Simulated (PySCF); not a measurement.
Gas-phase reaction: 2 BOCl = 2 BCl + O2

Method: PySCF energies (xtb for GFN2) plus ideal-gas RRHO corrections (1 bar). The comparison is the NASA 1993 polynomial table, which mixes measured and estimated data. After a fit of one offset per element over all species, the range-separated, M06-2X, PBE0/def2-QZVP and CCSD(T)/def2-TZVPP enthalpies, where run, lie to one side of the table for BOCl (-56 kJ/mol), BCl (+35 kJ/mol): a fault of the table's entry, another state or a shared error of the levels is possible; this was not checked at source. † marks an energy on the PBE0/def2-TZVP geometry and frequencies; other levels use their own. MP2 freezes the core. Open shells (unrestricted): O2 (multiplicity 3); the rest are closed-shell singlets. GFN2 has no spin-polarisation term. B3LYP is the form with VWN-RPA correlation. For this reaction the table lies outside the span of B3LYP, CCSD(T), M06-2X, MP2, PBE0, r2SCAN, ωB97M-V, ωB97X-V in their largest bases here; which side is off was not settled. MP2 isn't extrapolated to the basis-set limit. The table's entry may be an old estimate for BOCl, BCl (not checked at source).

```json
[
 {"level": "table", "ΔH°(298 K), kJ": "915.4"},
 {"level": "B3LYP/def2-TZVP†", "ΔH°(298 K), kJ": "1090.3"},
 {"level": "GFN2-xTB", "ΔH°(298 K), kJ": "1432.9"},
 {"level": "M06-2X/def2-TZVP†", "ΔH°(298 K), kJ": "1102.0"},
 {"level": "MP2/def2-SVP†", "ΔH°(298 K), kJ": "(withheld)"},
 {"level": "MP2/def2-TZVPP†", "ΔH°(298 K), kJ": "1160.0"},
 {"level": "PBE/def2-TZVP†", "ΔH°(298 K), kJ": "(withheld)"},
 {"level": "PBE0/def2-TZVP", "ΔH°(298 K), kJ": "(withheld)"},
 {"level": "ωB97M-V/def2-TZVP†", "ΔH°(298 K), kJ": "(withheld)"}
]
```

Task: Fill in the missing entries.

Result: 
- MP2/def2-SVP†, ΔH°(298 K), kJ: 1174.5
- PBE/def2-TZVP†, ΔH°(298 K), kJ: 1084.2
- PBE0/def2-TZVP, ΔH°(298 K), kJ: 1087.0
- ωB97M-V/def2-TZVP†, ΔH°(298 K), kJ: 1085.2
